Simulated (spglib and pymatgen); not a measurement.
# NdTeF: a form to analyse

Space group P4/nmm, origin choice 1 (No. 129); a = b = 4.2125 Å, c = 7.6609 Å, α = β = γ = 90.00°

| atom | site | symmetry | x | y | z |
|---|---|---|---|---|---|
| Nd | 2c | 4mm | 0.5000 | 0.0000 | 0.1986 |
| Te | 2c | 4mm | 0.0000 | 0.5000 | 0.3598 |
| F | 2a | -4m2 | 0.0000 | 0.0000 | 0.0000 |

Q: Compute the powder pattern for neutron radiation (λ = 1.5401 Å).

A: Simulated powder pattern, neutron, λ = 1.5401 Å (kinematic, ideal powder, no thermal factors, coherent scattering alone; the 30 strongest lines at most, above 1 %, up to 2θ = 90°):

```json
[
 {"2θ (°)": "11.54", "d (Å)": "7.661", "I/Imax (%)": "29", "hkl": "(001)"},
 {"2θ (°)": "24.08", "d (Å)": "3.691", "I/Imax (%)": "11", "hkl": "(101)"},
 {"2θ (°)": "29.96", "d (Å)": "2.979", "I/Imax (%)": "29", "hkl": "(110)"},
 {"2θ (°)": "31.53", "d (Å)": "2.834", "I/Imax (%)": "91", "hkl": "(102)"},
 {"2θ (°)": "32.21", "d (Å)": "2.776", "I/Imax (%)": "39", "hkl": "(111)"},
 {"2θ (°)": "38.23", "d (Å)": "2.351", "I/Imax (%)": "100", "hkl": "(112)"},
 {"2θ (°)": "41.30", "d (Å)": "2.184", "I/Imax (%)": "27", "hkl": "(103)"},
 {"2θ (°)": "42.89", "d (Å)": "2.106", "I/Imax (%)": "90", "hkl": "(200)"},
 {"2θ (°)": "44.56", "d (Å)": "2.031", "I/Imax (%)": "8.9", "hkl": "(201)"},
 {"2θ (°)": "46.81", "d (Å)": "1.939", "I/Imax (%)": "20", "hkl": "(113)"},
 {"2θ (°)": "52.42", "d (Å)": "1.743", "I/Imax (%)": "32", "hkl": "(104)"},
 {"2θ (°)": "54.20", "d (Å)": "1.690", "I/Imax (%)": "70", "hkl": "(212)"},
 {"2θ (°)": "57.11", "d (Å)": "1.611", "I/Imax (%)": "24", "hkl": "(114)"},
 {"2θ (°)": "60.34", "d (Å)": "1.532", "I/Imax (%)": "16", "hkl": "(005)"},
 {"2θ (°)": "61.05", "d (Å)": "1.516", "I/Imax (%)": "28", "hkl": "(213)"},
 {"2θ (°)": "62.27", "d (Å)": "1.489", "I/Imax (%)": "49", "hkl": "(220)"},
 {"2θ (°)": "69.97", "d (Å)": "1.343", "I/Imax (%)": "41", "hkl": "(214)"},
 {"2θ (°)": "70.63", "d (Å)": "1.332", "I/Imax (%)": "14", "hkl": "(310)"},
 {"2θ (°)": "71.48", "d (Å)": "1.318", "I/Imax (%)": "23", "hkl": "(302)"},
 {"2θ (°)": "71.85", "d (Å)": "1.312", "I/Imax (%)": "21", "hkl": "(311)"},
 {"2θ (°)": "74.18", "d (Å)": "1.277", "I/Imax (%)": "7.0", "hkl": "(006)"},
 {"2θ (°)": "75.47", "d (Å)": "1.258", "I/Imax (%)": "68", "hkl": "(312)"},
 {"2θ (°)": "76.85", "d (Å)": "1.239", "I/Imax (%)": "46", "hkl": "(205)"},
 {"2θ (°)": "77.49", "d (Å)": "1.230", "I/Imax (%)": "10", "hkl": "(303)"},
 {"2θ (°)": "80.76", "d (Å)": "1.189", "I/Imax (%)": "10", "hkl": "(215)"},
 {"2θ (°)": "81.38", "d (Å)": "1.181", "I/Imax (%)": "18", "hkl": "(313)"},
 {"2θ (°)": "85.69", "d (Å)": "1.132", "I/Imax (%)": "16", "hkl": "(304)"},
 {"2θ (°)": "87.11", "d (Å)": "1.118", "I/Imax (%)": "38", "hkl": "(322)"},
 {"2θ (°)": "89.52", "d (Å)": "1.094", "I/Imax (%)": "28", "hkl": "(314)"},
 {"2θ (°)": "89.70", "d (Å)": "1.092", "I/Imax (%)": "23", "hkl": "(206)"}
]
```

Structure: Materials Project mp-12621, relaxed with DFT. By spglib and pymatgen, symprec 0.01 Å.
